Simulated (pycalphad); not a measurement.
All values are pycalphad results on the COST 507 light-alloy database (1999) (1 atm), not direct measurements. The data set is of 1999 and partly superseded. Phase fractions are per mole of atoms.

Give the equilibrium state of Al-65.6W (at.%) at 2400 K.


```
T = 2400.00 K, P = 101325 Pa, N = 1 mol of atoms
G = -161568 J/mol, H = 65963 J/mol, S = 94.80 J/(mol K)  (SER reference)
chemical potentials (J/mol): Al -172200, W -155992
phase             fraction      x(Al)       x(W)
BCC_A2              0.5585     0.0649     0.9351
LIQUID              0.4415     0.6971     0.3029
```

Give the equilibrium state of Al-65.6W (at.%) at 1300 K.

bcc, fraction 0.666, with 88.4 W at.%; AL4W, fraction 0.334, with 20.0 W at.%.

Database names, with the compositions (at.%) that they take in these runs: AL4W: Al 80 W 20. BCC_A2 is bcc.
